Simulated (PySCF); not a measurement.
Gas-phase reaction: GeO2 + GeCl4 = 2 GeCl2 + 2 O

Energies from PySCF, thermal terms from the rigid-rotor harmonic-oscillator model, ideal gas at 1 bar. † marks an energy on the PBE0/def2-TZVP geometry and frequencies; other levels use their own. MP2 and CCSD(T) freeze the core. Open shells (unrestricted): O (multiplicity 3); the rest are closed-shell singlets. Spin-orbit splitting is ignored; it lowers the true energy and changes the entropy of O. Ge: all electrons, no relativistic terms. GeO2: computed as isolated molecules; such fragments, hydroxides, amides, oligomers or adducts are transient or little studied in the gas. MP2 isn't extrapolated to the basis-set limit. CCSD(T) isn't extrapolated to the basis-set limit. Warning, large T1 diagnostic: GeO2 (CCSD(T)/def2-TZVPP†).

CCSD(T)/def2-TZVPP† gives ΔH°(298 K) = 746 kJ.

Problem. What do PBE/def2-SVP, HF/def2-TZVP†, MP2/def2-SVP† give?

Solution. PBE/def2-SVP: 783 kJ; HF/def2-TZVP†: 231 kJ; MP2/def2-SVP†: 797 kJ. For scale, ΔH°(298 K) is 746 kJ at this level, 718 kJ at ωB97M-V/def2-TZVP†, and runs from 161 to 1333 kJ over the 20 levels computed.
